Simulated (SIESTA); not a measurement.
SIESTA 5.4.2, DFT, PBE, numerical atomic orbitals DZP, PseudoDojo PBE standard norm-conserving (rewritten from UPF to PSML): AuBr, long cell, atoms displaced (from the phase in space group 141, mp-570140) (Br12Au12), 24 atoms. Basis and mesh were picked for this test and aren't claimed converged.

```json
{
 "cell": "6.83, 6.83, 20.50 Å; 116.7, 116.7, 95.8°",
 "distance_to_the_nearest_atom": "2.37 to 2.46 Å",
 "task": "scf",
 "k mesh": "4×4×2",
 "PAO.BasisSize": "DZP",
 "PAO.EnergyShift": "0.01 Ry",
 "MeshCutoff": "300 Ry",
 "ElectronicTemperature": "300 K",
 "MaxSCFIterations": "200",
 "SCF.DM.Tolerance": "0.0001",
 "Diag.ParallelOverK": "true",
 "SolutionMethod": "diagon (default)",
 "Diag.Algorithm": "Divide-and-Conquer (default)",
 "SCF.H.Tolerance": "0.001 eV (default)",
 "k-points": "23",
 "basis_orbitals": "384",
 "electrons": "312",
 "real_space_mesh": "72×72×180"
}
```

Settings of this run: SCF.Mixer.Method = Pulay, SCF.Mixer.Weight = 0.02, SCF.Mixer.History = 6, SCF.Mix = Hamiltonian, SCF.Mixer.Variant = stable; 2 ranks.

```tsv
iteration	FreeEng (eV)	dDmax	dHmax (eV)
1	-53409.599713	1.303728	20.111355
2	-53423.295069	0.073467	18.649250
3	-53503.550141	0.554919	2.621545
4	-53504.369163	0.083265	1.550939
5	-53504.627958	0.244785	2.227406
6	-53505.422934	0.087921	0.489399
7	-53505.375171	0.010333	0.727037
8	-53505.285868	0.051902	0.945162
9	-53505.411008	0.057546	0.760571
10	-53505.472242	0.020105	0.055533
11	-53505.472276	0.001159	0.078349
12	-53505.472739	0.002104	0.009153
13	-53505.472741	0.000184	0.005273
14	-53505.472768	0.000698	0.002930
15	-53505.472770	0.000083	0.002652
16	-53505.472773	0.000158	0.002586
17	-53505.472776	0.000146	0.002439
18	-53505.472777	0.000023	0.002329
19	-53505.472786	0.000464	0.000758
20	-53505.472786	0.000014	0.000723
```

It converged after 20 SCF iterations.

### Question
The cycle is slow. Which setting should be changed?

### Answer
This is not unique; one that fits is SCF.Mixer.Weight = 0.5 (10 SCF iterations) or SCF.Mixer.Weight = 0.35 (11 SCF iterations), all else kept. The other changes of this size gave: SCF.Mixer.Weight = 0.25 (12); SCF.Mixer.Weight = 0.05 (18); SCF.Mixer.Weight = 0.01 (24). The first change moves the result by: energy equal as printed, forces (largest component) 0.16 meV/Å, pressure under 0.001 GPa. Counts are of single runs.
